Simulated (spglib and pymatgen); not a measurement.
```
CELL_PARAMETERS angstrom
      4.99113     0.00000     0.00000
      1.67244     7.12228     0.00000
      0.44377     3.22149     7.35744
ATOMIC_POSITIONS crystal
  Tb 0.04650 0.76950 0.45160
  Tb 0.95350 0.23050 0.54840
  Cu 0.00000 0.00000 0.00000
  Ge 0.53980 0.83050 0.77650
  Ge 0.46020 0.16950 0.22350
  Ge 0.58130 0.61610 0.20320
  Ge 0.41870 0.38390 0.79680
  O  0.77280 0.93310 0.61260
  O  0.22720 0.06690 0.38740
  O  0.79190 0.57650 0.38670
  O  0.20810 0.42350 0.61330
  O  0.41900 0.65610 0.70760
  O  0.58100 0.34390 0.29240
  O  0.73290 0.68720 0.98810
  O  0.26710 0.31280 0.01190
  O  0.74330 0.22340 0.80780
  O  0.25670 0.77660 0.19220
  O  0.75260 0.99510 0.20240
  O  0.24740 0.00490 0.79760
```

Write the same structure as an XYZ file.


```xyz
19
Lattice="4.9911 0.0000 0.0000 1.6724 7.1223 0.0000 0.4438 3.2215 7.3574" Properties=species:S:1:pos:R:3 pbc="T T T"
Tb     1.7194     6.9354     3.3226
Tb     5.3879     3.4084     4.0348
Cu     0.0000     0.0000     0.0000
Ge     4.4278     8.4165     5.7131
Ge     2.6796     1.9272     1.6444
Ge     4.0219     5.0426     1.4950
Ge     3.0854     5.3011     5.8624
O      5.6896     8.6193     4.5072
O      1.4178     1.7245     2.8503
O      5.0882     5.3517     2.8451
O      2.0191     4.9920     4.5123
O      3.5026     6.9525     5.2061
O      3.6048     3.3913     2.1513
O      5.2458     8.0776     7.2699
O      1.8616     2.2662     0.0876
O      4.4420     4.1934     5.9433
O      2.6653     6.1503     1.4141
O      5.5104     7.7394     1.4891
O      1.5970     2.6044     5.8683
```

Structure: Materials Project mp-10966, relaxed with DFT. (spglib and pymatgen; tolerance 0.01 Å.)
